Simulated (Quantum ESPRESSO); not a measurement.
Field gradients of Ba2SrSeO6 from a PBE PAW density (pw.x of a modified build of Quantum ESPRESSO, JTH datasets) with the all-electron reconstruction of Petrilli and co-workers, 22.5 Ha, k-mesh 5×5×5 through Γ:

```
Ba2SrO6Se
1.0
    0.00000     4.24088     4.24088
    4.24088     0.00000     4.24088
    4.24088     4.24088     0.00000
Ba Sr Se O
2 1 1 6
Direct
  0.25000   0.25000   0.25000
  0.75000   0.75000   0.75000
  0.50000   0.50000   0.50000
  0.00000   0.00000   0.00000
  0.78276   0.21724   0.21724
  0.21724   0.78276   0.78276
  0.21724   0.78276   0.21724
  0.78276   0.21724   0.78276
  0.21724   0.21724   0.78276
  0.78276   0.78276   0.21724
```
Geometry: a computed entry of the Materials Project; it was not checked against measured cells. It is Ba2SrSeO6 in Fm-3m; whether this form has been observed was not checked. Stability against distortions was not tested. Forces on the atoms reach 0.23 eV/Å at this level.

Vzz is the sum of three terms, each taken along its main axis: the smooth valence density, the ions (nucleus and frozen core) with the augmentation charges of all other spheres, and the all-electron minus smooth density in the atom's own sphere. The split hangs on the datasets.  Cores are frozen. Against all-electron runs on small test molecules, this scheme's |Vzz| missed by −2 to +6 % on O.

```tsv
site	smooth valence density	ions and other spheres	own sphere	Vzz (a.u.)
O (atoms 5, 6, 7, 8, 9, 10)	-0.048	0.412	(withheld)	(withheld)
```

Question: Fill in the missing entries.

Answer: 
- O (atoms 5, 6, 7, 8, 9, 10), own sphere: 1.101
- O (atoms 5, 6, 7, 8, 9, 10), Vzz (a.u.): 1.465
